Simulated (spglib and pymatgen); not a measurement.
# KSbO₃: a form to analyse

```cif
data_K6O18Sb6
_chemical_formula_sum 'K6 Sb6 O18'
_space_group_name_H-M_alt 'R-3 :H'
_space_group_IT_number 148
_space_group_name_Hall '-R 3'
_cell_length_a 5.39782
_cell_length_b 5.39782
_cell_length_c 18.26734
_cell_angle_alpha 90.000
_cell_angle_beta 90.000
_cell_angle_gamma 120.000
loop_
_atom_site_label
_atom_site_type_symbol
_atom_site_symmetry_multiplicity
_atom_site_Wyckoff_symbol
_atom_site_fract_x
_atom_site_fract_y
_atom_site_fract_z
_atom_site_occupancy
K1 K 6 c 0.00000 0.00000 0.35816 1
Sb1 Sb 6 c 0.00000 0.00000 0.16390 1
O1 O 18 f 0.32821 0.06216 0.22902 1
```

**Question.** With the formal charges K +1, Sb +5, O -2, give the electrostatic site potentials and the Ewald energy per formula unit.

**Answer.** Ewald energy -205.15 eV per KSbO3 (-19794 kJ/mol). Potentials: K (6c) -13.31 V, Sb (6c) -48.03 V, O (18f) 26.14 V (zero of potential: the cell average). This is the point-charge term alone, without repulsion, polarisation or covalency.

Structure: Materials Project mp-547792, relaxed with DFT. By spglib and pymatgen, symprec 0.01 Å.
